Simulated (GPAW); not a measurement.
Band structure of TaF3 (P1, 4 atoms in the cell).

```yaml
crystal:
  lattice:
    - [4.16665, 0.00000, 0.00000]
    - [0.00000, 4.16665, 0.00000]
    - [0.00000, 0.00000, 4.16665]
  atoms:
    - { symbol: Ta, position: [0.99773, 0.00449, 0.00359], spin: 1.0 }
    - { symbol: F, position: [0.99519, 0.50058, 0.99374] }
    - { symbol: F, position: [0.49985, 0.99635, 0.00544] }
    - { symbol: F, position: [0.00723, 0.99857, 0.49723] }
```
(The spins are starting values, not results.)

Method of the run: LDA (Perdew-Wang 92), GPAW PAW datasets LDA (gpaw-data 1.0.1) (plane waves; GPAW).

Settings: spinpol = true; mode = pw; ecut = 900 eV; xc = LDA; kpts = 4 4 4; mesh shift (steps) = 0 0 0; occupations.name = methfessel-paxton; occupations.width = 0.1 eV; occupations.order = 0; nbands = -12; convergence.forces = 0.001 eV/Å; symmetry.symmorphic = false; symmetry.tolerance = 0.0005; maxiter = 100.

The starting cell comes from a database of computed structures (which also holds hypothetical and non-ambient phases and stackings), without a prior relaxation at this level. Its atoms were displaced at random from the sites of space group no. 221. Spin-orbit coupling is off. With one magnetic atom in the cell only a parallel order is possible.

Levels in eV from the Fermi level, bands 14 to 21 of the first spin channel:
```csv
point,14,15,16,17,18,19,20,21
Γ,-7.60,-7.59,-7.59,-1.21,-1.20,-1.19,-0.17,1.44
X,-7.69,-7.63,-7.63,-1.15,-0.03,-0.03,1.46,1.51
M,-7.90,-7.89,-7.09,0.02,0.03,0.86,1.84,4.98
R,-7.09,-7.08,-7.08,0.96,0.96,0.96,4.60,5.28
```

Bands cross the Fermi level along this path, so the cell is metallic at this level.

The net moment of the cell came out as 1.63 μB.
